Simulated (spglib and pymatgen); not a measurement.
SrMgNiH4 in P2₁3

Space group P2₁3 (No. 198); a = 6.9200 Å, b = 6.9200 Å, c = 6.9200 Å, α = 90.00°, β = 90.00°, γ = 90.00°

```
atom  site  symmetry       x       y       z
----  ----  --------  ------  ------  ------
Sr      4a       .3.  0.3380  0.3380  0.3380
Mg      4a       .3.  0.6517  0.6517  0.6517
Ni      4a       .3.  0.0595  0.0595  0.0595
H       4a       .3.  0.9259  0.9259  0.9259
H      12b         1  0.0444  0.5814  0.2354
```

The cell is strained by +2 % along [100]; perpendicular directions and fractional coordinates are kept.

Give the symmetry of the changed crystal and its independent sites.

Orthorhombic, point group 222 (order 4, from 12), Pearson symbol oP28. (No energy is implied.) Sites in one of the equivalent settings:

Space group P2₁2₁2₁ (No. 19); a = 6.920 Å, b = 6.920 Å, c = 7.058 Å, α = 90.00°, β = 90.00°, γ = 90.00°

| atom | site | symmetry | x | y | z |
|---|---|---|---|---|---|
| Sr | 4a | 1 | 0.3380 | 0.3380 | 0.3380 |
| Mg | 4a | 1 | 0.6517 | 0.6517 | 0.6517 |
| Ni | 4a | 1 | 0.0595 | 0.0595 | 0.0595 |
| H | 4a | 1 | 0.9259 | 0.9259 | 0.9259 |
| H | 4a | 1 | 0.0444 | 0.5814 | 0.2354 |
| H | 4a | 1 | 0.2354 | 0.0444 | 0.5814 |
| H | 4a | 1 | 0.5814 | 0.2354 | 0.0444 |

Structure: Materials Project mp-643293, relaxed with DFT. By spglib and pymatgen, symprec 0.01 Å.
